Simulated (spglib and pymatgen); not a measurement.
# Er2MnC4: one structure

Input:

```
Er2MnC4
1.0
   -3.77351     4.72365     2.50442
    3.77351    -4.72365     2.50442
    3.77351     4.72365    -2.50442
Er Mn C
4 2 8
Direct
  0.64515   0.84529   0.49044
  0.35485   0.15471   0.50956
  0.85485   0.34529   0.20014
  0.14515   0.65471   0.79986
  0.75000   0.75000   0.00000
  0.25000   0.25000   0.00000
  0.92071   0.82820   0.74891
  0.07929   0.17180   0.25109
  0.57929   0.32820   0.90749
  0.42071   0.67180   0.09251
  0.87082   0.65692   0.52774
  0.12918   0.34308   0.47226
  0.62918   0.15692   0.78610
  0.37082   0.84308   0.21390
```

**Question.** What is the symmetry of this crystal? Give space group, standard cell and sites.

**Answer.** Orthorhombic, point group mmm, Pearson symbol oI28; the primitive cell holds 14 atoms. Sites, in one of the equivalent choices of origin:

Space group Ibam (No. 72); a = 7.5470 Å, b = 9.4473 Å, c = 5.0088 Å, α = β = γ = 90.00°

```csv
atom,site,symmetry,x,y,z
Er,8j,..m,0.3453,0.1452,0.0000
Mn,4a,222,0.0000,0.0000,0.2500
C,8j,..m,0.3282,0.4207,0.0000
C,8j,..m,0.1569,0.3708,0.0000
```

Coordinates from mp-9267 of the Materials Project (computed, not measured). Analysis: spglib and pymatgen, 0.01 Å.
